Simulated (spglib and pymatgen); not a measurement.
Space group Fm-3m (No. 225); a = b = c = 9.3143 Å, α = β = γ = 90.00°

```json
[
 {"atom": "Ba", "site": "8c", "symmetry": "-43m", "x": "0.2500", "y": "0.2500", "z": "0.2500"},
 {"atom": "Yb", "site": "4a", "symmetry": "m-3m", "x": "0.0000", "y": "0.0000", "z": "0.0000"},
 {"atom": "Sb", "site": "4b", "symmetry": "m-3m", "x": "0.5000", "y": "0.5000", "z": "0.5000"},
 {"atom": "O", "site": "24d", "symmetry": "m.mm", "x": "0.0000", "y": "0.2500", "z": "0.2500"}
]
```

**Question.** Treat the ions as point charges Ba +2, Yb +3, Sb +5, O -2: what are the Madelung potentials and the lattice sum per formula unit?

**Answer.** Ewald energy -275.46 eV per Ba2YbSbO6 (-26578 kJ/mol). Potentials: Ba (8c) -25.68 V, Yb (4a) -23.84 V, Sb (4b) -34.65 V, O (24d) 16.95 V (zero of potential: the cell average). This is the point-charge term alone, without repulsion, polarisation or covalency.

The structure is the DFT-relaxed one (GGA, GGA+U or r2SCAN) of Materials Project entry mp-14223. Worked out with spglib and pymatgen to 0.01 Å.
